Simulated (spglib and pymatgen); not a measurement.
This cell was written in a non-standard basis with a shifted origin.

```cif
data_Cr2Dy2O12Te2
_chemical_formula_sum 'Cr2 Dy2 O12 Te2'
_space_group_name_H-M_alt 'P 1'
_space_group_IT_number 1
_cell_length_a 10.96355
_cell_length_b 10.96355
_cell_length_c 9.69641
_cell_angle_alpha 152.181
_cell_angle_beta 152.181
_cell_angle_gamma 47.677
loop_
_space_group_symop_operation_xyz
  'x, y, z'
loop_
_atom_site_label
_atom_site_type_symbol
_atom_site_fract_x
_atom_site_fract_y
_atom_site_fract_z
_atom_site_occupancy
Cr1 Cr 0.98942 0.47038 0.67390 1
Cr2 Cr 0.65608 0.80371 0.17390 1
Dy1 Dy 0.32275 0.13705 0.92390 1
Dy2 Dy 0.32275 0.13705 0.42390 1
O1 O 0.95707 0.12820 0.18941 1
O2 O 0.31390 0.49388 0.63184 1
O3 O 0.96592 0.77137 0.56135 1
O4 O 0.31390 0.77137 0.68941 1
O5 O 0.68843 0.14590 0.65839 1
O6 O 0.67958 0.12820 0.13184 1
O7 O 0.33160 0.78022 0.21596 1
O8 O 0.68843 0.49388 0.78645 1
O9 O 0.95707 0.78022 0.06135 1
O10 O 0.33160 0.50273 0.15839 1
O11 O 0.96592 0.14590 0.71596 1
O12 O 0.67958 0.50273 0.28645 1
Te1 Te 0.98942 0.47038 0.17390 1
Te2 Te 0.65608 0.80371 0.67390 1
```

Question: Determine the space group and list the independent atoms.

Answer: Trigonal, point group -3m, Pearson symbol hP18; the primitive cell holds 18 atoms. Sites, in one of the equivalent choices of origin:

Space group P-31c (No. 163); a = b = 5.117 Å, c = 9.696 Å, α = β = 90.00°, γ = 120.00°

```
atom  site  symmetry       x       y       z
----  ----  --------  ------  ------  ------
Dy      2b      -3..  0.0000  0.0000  0.0000
Cr      2c       3.2  0.3333  0.6667  0.2500
Te      2d       3.2  0.6667  0.3333  0.2500
O      12i         1  0.3657  0.0089  0.3600
```

Coordinates from mp-1105344 of the Materials Project (computed, not measured). (spglib and pymatgen; tolerance 0.01 Å.)
